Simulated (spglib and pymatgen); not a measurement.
An unreduced description of a crystal follows.

```
CELL_PARAMETERS angstrom
     -7.94472     4.58689     5.06267
      2.64824    -4.58689     5.06267
      0.00000     0.00000     5.06267
ATOMIC_POSITIONS crystal
  Li 0.84969 0.86061 0.90799
  Li 0.51654 0.86117 0.24057
  Li 0.84969 0.52747 0.74113
  Li 0.18284 0.86061 0.57484
  Mg 0.18302 0.52747 0.40780
  Mg 0.51636 0.52747 0.07447
```

Task: Reduce this cell to its standard setting and name the space group.

Result: Hexagonal, point group -6m2, Pearson symbol hP6; the primitive cell holds 6 atoms. Sites, in one of the equivalent choices of origin:

Space group P-62m (No. 189); a = 5.2965 Å, b = 5.2965 Å, c = 5.0627 Å, α = 90.00°, β = 90.00°, γ = 120.00°

```csv
atom,site,symmetry,x,y,z
Li,3f,m2m,0.3331,0.3331,0.0000
Li,1b,-62m,0.0000,0.0000,0.5000
Mg,2d,-6..,0.3333,0.6667,0.5000
```

Coordinates from mp-1094576 of the Materials Project (computed, not measured). (spglib and pymatgen; tolerance 0.01 Å.)
